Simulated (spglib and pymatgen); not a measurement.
```cif
data_Cl2Lu2Mo2O8
_chemical_formula_sum 'Lu2 Mo2 Cl2 O8'
_space_group_name_H-M_alt 'P-1'
_space_group_IT_number 2
_space_group_name_Hall '-P 1'
_cell_length_a 5.93998
_cell_length_b 6.50067
_cell_length_c 6.94009
_cell_angle_alpha 73.475
_cell_angle_beta 77.852
_cell_angle_gamma 71.098
loop_
_space_group_symop_operation_xyz
  'x, y, z'
  '-x, -y, -z'
loop_
_atom_site_label
_atom_site_type_symbol
_atom_site_symmetry_multiplicity
_atom_site_Wyckoff_symbol
_atom_site_fract_x
_atom_site_fract_y
_atom_site_fract_z
_atom_site_occupancy
Lu1 Lu 2 i 0.24242 0.19838 0.86881 1
Mo1 Mo 2 i 0.37623 0.35584 0.26745 1
Cl1 Cl 2 i 0.01007 0.02502 0.22551 1
O1 O 2 i 0.09119 0.52292 0.19023 1
O2 O 2 i 0.34410 0.25007 0.53421 1
O3 O 2 i 0.57673 0.52558 0.20171 1
O4 O 2 i 0.47766 0.12970 0.12938 1
```

Question: Decompose the zone-centre vibrations into irreducible representations and say which are IR or Raman active.

Answer: Point group -1, 14 atoms in the primitive cell, 42 modes. Γ = 21Ag + 21Au. Acoustic: 3Au. IR active: 18Au. Raman active: 21Ag. Silent: none. (Labels as in phonopy's character tables, standard setting.)

Question: Can this crystal be polar, piezoelectric or chiral, and how many independent tensor components has it?

Answer: 
| Quantity | Result |
|---|---|
| Point group | -1 |
| Centre of inversion | yes |
| Chiral (Sohncke) group | no |
| Spontaneous polarisation | forbidden |
| Dielectric tensor | 6 independent; non-zero ε11, ε22, ε33, ε23, ε13, ε12 |
| Piezoelectric tensor | all zero |
| Elastic tensor | 21 independent; non-zero C11, C12, C13, C14, C15, C16, C22, C23, C24, C25, C26, C33, C34, C35, C36, C44, C45, C46, C55, C56, C66 |

(Cartesian frame: a along x, b in the xy plane; Voigt indices.)

The structure is the DFT-relaxed one (GGA, GGA+U or r2SCAN) of Materials Project entry mp-556010. Worked out with spglib and pymatgen to 0.01 Å.
